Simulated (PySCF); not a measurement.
Gas-phase reaction: 3 BF2OH → B3O3F3 + 3 HF

Computed with PySCF and rigid-rotor harmonic-oscillator thermochemistry at 1 bar. † marks an energy on the PBE0/def2-TZVP geometry and frequencies; other levels use their own. CCSD(T) freezes the core. 6-31G* has spherical d functions here. All species are closed-shell singlets. BF2OH: computed as isolated molecules; such fragments, hydroxides, amides, oligomers or adducts are transient or little studied in the gas. CCSD(T) isn't extrapolated to the basis-set limit.

| level | ΔH°(298 K), kJ |
|---|---|
| CCSD(T)/def2-SVP† | 125 |
| HF/6-31G* | 158 |
| HF/def2-TZVP† | [?] |
| PBE/def2-SVP | [?] |
| PBE0/def2-SVP† | 146 |
| PBE0/def2-TZVP | 113 |
| r2SCAN/def2-TZVP† | [?] |
| ωB97X-V/def2-TZVP† | [?] |

Task: Complete the blanks.

Result: 
- HF/def2-TZVP†, ΔH°(298 K), kJ: 121
- PBE/def2-SVP, ΔH°(298 K), kJ: 166
- r2SCAN/def2-TZVP†, ΔH°(298 K), kJ: 121
- ωB97X-V/def2-TZVP†, ΔH°(298 K), kJ: 113
